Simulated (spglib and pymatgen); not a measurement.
Tb3Co2Ge3 in Cmcm

Space group Cmcm (No. 63); a = 4.1591 Å, b = 10.5624 Å, c = 14.0325 Å, α = β = γ = 90.00°

```
atom  site  symmetry       x       y       z
----  ----  --------  ------  ------  ------
Tb      8f       m..  0.0000  0.5818  0.1095
Tb      4c       m2m  0.0000  0.1406  0.7500
Co      8f       m..  0.0000  0.2884  0.0937
Ge      4c       m2m  0.0000  0.1630  0.2500
Ge      8f       m..  0.0000  0.1275  0.5401
```

Problem. Do the factor-group analysis of the Γ-point phonons.

Solution. Point group mmm, 16 atoms in the primitive cell, 48 modes. Γ = 8Ag + 5B1g + 3B2g + 8B3g + 3Au + 8B1u + 8B2u + 5B3u. Acoustic: B1u + B2u + B3u. IR active: 7B1u + 7B2u + 4B3u. Raman active: 8Ag + 5B1g + 3B2g + 8B3g. Silent: 3Au. (Labels as in phonopy's character tables, standard setting.)

The structure is the DFT-relaxed one (GGA, GGA+U or r2SCAN) of Materials Project entry mp-1188989. Analysis: spglib and pymatgen, 0.01 Å.
